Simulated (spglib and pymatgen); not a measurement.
Space group C2/c (No. 15); a = 14.1604 Å, b = 5.5270 Å, c = 15.3782 Å, α = 90.00°, β = 91.84°, γ = 90.00°

```tsv
atom	site	symmetry	x	y	z
Ba	8f	1	0.3103	0.0418	0.3757
V	8f	1	0.1222	0.4929	0.3752
Cd	4a	-1	0.0000	0.0000	0.0000
Cd	4e	2	0.0000	0.0455	0.2500
F	8f	1	0.4146	0.1619	0.0166
F	8f	1	0.2487	0.0656	0.0907
F	8f	1	0.1661	0.2877	0.2769
F	8f	1	0.0069	0.3901	0.1573
F	8f	1	0.3779	0.2766	0.2025
F	8f	1	0.1357	0.2005	0.4521
F	8f	1	0.0617	0.0958	0.6288
```

Primitive lattice vectors (Å):
```
 7.0802  -2.7635   0.0000
 7.0802   2.7635   0.0000
-0.4944   0.0000  15.3703
```

Problem. Give the reciprocal lattice vectors (with 2π) and the volume of the Brillouin zone.

Solution. rows in 1/Å:
```
 0.4437  -1.1368   0.0143
 0.4437   1.1368   0.0143
 0.0000   0.0000   0.4088
```

Zone volume 0.4124 Å⁻³.

Problem. Reduce the Γ-centred 7×7×3 Monkhorst–Pack mesh by symmetry and time reversal: how many points are left?

Solution. 44 of 147.

Coordinates from mp-1214298 of the Materials Project (computed, not measured). (spglib and pymatgen; tolerance 0.01 Å.)
